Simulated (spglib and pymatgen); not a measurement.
Space group F-43m (No. 216); a = 6.9108 Å, b = 6.9108 Å, c = 6.9108 Å, α = 90.00°, β = 90.00°, γ = 90.00°

| atom | site | symmetry | x | y | z |
|---|---|---|---|---|---|
| Tb | 4a | -43m | 0.0000 | 0.0000 | 0.0000 |
| Ni | 16e | .3m | 0.6240 | 0.6240 | 0.6240 |
| Au | 4c | -43m | 0.2500 | 0.2500 | 0.2500 |

Question: Expand the sites to the full conventional cell.

Answer: 24 atoms, in fractional coordinates:

```tsv
atom	x	y	z
Tb	0.0000	0.0000	0.0000
Tb	0.0000	0.5000	0.5000
Tb	0.5000	0.0000	0.5000
Tb	0.5000	0.5000	0.0000
Ni	0.1240	0.1240	0.6240
Ni	0.1240	0.3760	0.8760
Ni	0.1240	0.6240	0.1240
Ni	0.1240	0.8760	0.3760
Ni	0.3760	0.1240	0.8760
Ni	0.3760	0.3760	0.6240
Ni	0.3760	0.6240	0.3760
Ni	0.3760	0.8760	0.1240
Ni	0.6240	0.1240	0.1240
Ni	0.6240	0.3760	0.3760
Ni	0.6240	0.6240	0.6240
Ni	0.6240	0.8760	0.8760
Ni	0.8760	0.1240	0.3760
Ni	0.8760	0.3760	0.1240
Ni	0.8760	0.6240	0.8760
Ni	0.8760	0.8760	0.6240
Au	0.2500	0.2500	0.2500
Au	0.2500	0.7500	0.7500
Au	0.7500	0.2500	0.7500
Au	0.7500	0.7500	0.2500
```

Structure: Materials Project mp-1077552, relaxed with DFT. Worked out with spglib and pymatgen to 0.01 Å.
